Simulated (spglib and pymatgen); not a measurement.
Given:

```cif
data_Co6Er4Si10
_chemical_formula_sum 'Er4 Co6 Si10'
_space_group_name_H-M_alt 'P 1'
_space_group_IT_number 1
_cell_length_a 7.80314
_cell_length_b 7.80314
_cell_length_c 7.80314
_cell_angle_alpha 106.050
_cell_angle_beta 88.247
_cell_angle_gamma 138.947
loop_
_space_group_symop_operation_xyz
  'x, y, z'
loop_
_atom_site_label
_atom_site_type_symbol
_atom_site_fract_x
_atom_site_fract_y
_atom_site_fract_z
_atom_site_occupancy
Er1 Er 0.13480 0.73310 0.86790 1
Er2 Er 0.86520 0.26690 0.13210 1
Er3 Er 0.36520 0.23310 0.59830 1
Er4 Er 0.63480 0.76690 0.40170 1
Co1 Co 0.25000 0.25000 0.00000 1
Co2 Co 0.75000 0.75000 0.00000 1
Co3 Co 0.36109 0.89296 0.25405 1
Co4 Co 0.63891 0.10704 0.74595 1
Co5 Co 0.13891 0.39296 0.53187 1
Co6 Co 0.86109 0.60704 0.46813 1
Si1 Si 0.25000 0.75000 0.50000 1
Si2 Si 0.75000 0.25000 0.50000 1
Si3 Si 0.47483 0.25000 0.22483 1
Si4 Si 0.52517 0.75000 0.77517 1
Si5 Si 0.02517 0.25000 0.77517 1
Si6 Si 0.97483 0.75000 0.22483 1
Si7 Si 0.40039 0.65926 0.05965 1
Si8 Si 0.59961 0.34074 0.94035 1
Si9 Si 0.09961 0.15926 0.25887 1
Si10 Si 0.90039 0.84074 0.74113 1
```

### Question
What is the symmetry of this crystal? Give space group, standard cell and sites.

### Answer
Orthorhombic, point group mmm, Pearson symbol oI40; the primitive cell holds 20 atoms. Sites, in one of the equivalent choices of origin:

Space group Ibam (No. 72); a = 9.387 Å, b = 11.203 Å, c = 5.472 Å, α = β = γ = 90.00°

| atom | site | symmetry | x | y | z |
|---|---|---|---|---|---|
| Er | 8j | ..m | 0.2669 | 0.1348 | 0.0000 |
| Co | 4a | 222 | 0.0000 | 0.0000 | 0.2500 |
| Co | 8j | ..m | 0.1070 | 0.3611 | 0.0000 |
| Si | 4b | 222 | 0.0000 | 0.5000 | 0.2500 |
| Si | 8g | .2. | 0.0000 | 0.2248 | 0.2500 |
| Si | 8j | ..m | 0.3407 | 0.4004 | 0.0000 |

Structure: Materials Project mp-1190062, relaxed with DFT. (spglib and pymatgen; tolerance 0.01 Å.)
